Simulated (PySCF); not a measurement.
CF3I, charge +1, multiplicity 2. Atoms are numbered in the order given.

```xyz
5

F     -1.7056    -0.6285    -1.0816
C     -1.4137     0.0002     0.0000
F     -1.7056    -0.6285     1.0816
F     -1.7455     1.2388     0.0000
I      1.0357     0.0031     0.0000
```
Charge +1, spin multiplicity 2.

The structure is a stationary point at B3LYP-D3(BJ)/def2-SVP. The geometry has at least one imaginary mode, so it is a saddle point at that level. The spin state was assumed, not searched. The def2 effective core potentials stand for the cores of I; spin–orbit coupling is left out.

All values below come from B3LYP/def2-TZVP run with PySCF.

ESP charges are fitted to the potential on shells at 1.4 to 2.0 van der Waals radii. Atomic charges (e):

```json
[
 {"atom": "F1", "ESP fit": "0.06", "Löwdin": "0.34", "Mulliken": "-0.03", "Mulliken spin": "0.00"},
 {"atom": "C2", "ESP fit": "0.19", "Löwdin": "-0.81", "Mulliken": "0.53", "Mulliken spin": "-0.04"},
 {"atom": "F3", "ESP fit": "0.06", "Löwdin": "0.34", "Mulliken": "-0.03", "Mulliken spin": "0.00"},
 {"atom": "F4", "ESP fit": "0.05", "Löwdin": "0.34", "Mulliken": "-0.03", "Mulliken spin": "0.00"},
 {"atom": "I5", "ESP fit": "0.64", "Löwdin": "0.79", "Mulliken": "0.56", "Mulliken spin": "1.04"}
]
```

Q: Give the Mayer and Wiberg (Löwdin basis) orders of the bonds. (The exact figures need the calculation; the answer reports its results.)

A: 
```csv
bond,Mayer,Wiberg
F1–C2,1.25,1.97
C2–F3,1.25,1.97
C2–F4,1.26,1.98
C2–I5,0.72,0.98
```
